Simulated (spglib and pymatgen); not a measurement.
PrRuO3 structure problem

PrRuO3: orthorhombic, a = 5.9866 Å, b = 7.8523 Å, c = 5.3809 Å, α = 90.00°, β = 90.00°, γ = 90.00°.

**Question.** Compute d for (121) and (-1 2 3) and their interplanar angle.

**Answer.** d(121) = 2.803 Å, d(-1 2 3) = 1.574 Å, angle between normals 51.7°; both lie in the zone [1 -1 1].

**Question.** Give the spacings of the planes (2 -1 1) and (231) and the angle between them.

**Answer.** d(2 -1 1) = 2.482 Å, d(231) = 1.850 Å, angle between normals 63.4°; both lie in the zone [-1 0 2].

**Question.** Give the spacings of the planes (012) and (201) and the angle between them.

**Answer.** d(012) = 2.545 Å, d(201) = 2.616 Å, angle between normals 62.6°; both lie in the zone [1 4 -2].

Coordinates from mp-20186 of the Materials Project (computed, not measured). (spglib and pymatgen; tolerance 0.01 Å.)
